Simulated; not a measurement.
Species: H4AlN2, SMILES `[NH2][Al][NH2]` (H–N–Al–N torsion 180°, N–Al–N–H torsion 180°) (charge 0, multiplicity 2).

Question: Give a relaxed geometry from B3LYP-D3(BJ)/def2-TZVP.

Answer: Several could match; the one computed here: the end point of this relaxation, one of several conformers (outside a Z-matrix the atoms follow the SMILES, hydrogens last).
Z-matrix (Å, degrees):
```
Al
N 1 1.7823
H 2 1.0073 1 124.18
H 2 1.0097 3 110.26 1 -179.46
N 1 1.7823 2 118.88 3 179.68
H 5 1.0073 1 124.18 2 179.67
H 5 1.0097 6 110.26 1 -179.46
```
